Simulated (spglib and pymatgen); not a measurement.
# Hf2PbC in P6₃/mmc

Space group P6₃/mmc (No. 194); a = b = 3.366 Å, c = 14.570 Å, α = β = 90.00°, γ = 120.00°

```json
[
 {"atom": "Hf", "site": "4f", "symmetry": "3m.", "x": "0.3333", "y": "0.6667", "z": "0.0816"},
 {"atom": "Pb", "site": "2d", "symmetry": "-6m2", "x": "0.6667", "y": "0.3333", "z": "0.2500"},
 {"atom": "C", "site": "2a", "symmetry": "-3m.", "x": "0.0000", "y": "0.0000", "z": "0.0000"}
]
```

Q: Describe the stacking of atomic layers parallel to (110) and the surface mesh of an ideal cut.

A: Surface mesh 5.830 Å × 14.570 Å, angle 90.0°, area 84.94 Å². The stacking repeats (up to a lateral shift) every 1.683 Å. Layers (atoms within 0.1 Å grouped), per mesh:

```
layer  height (Å)       atoms  gap to next (Å)
-----  ----------  ----------  ---------------
1            0.00  C2 Hf4 Pb2             1.68
```

Coordinates from mp-1079076 of the Materials Project (computed, not measured). Analysis: spglib and pymatgen, 0.01 Å.
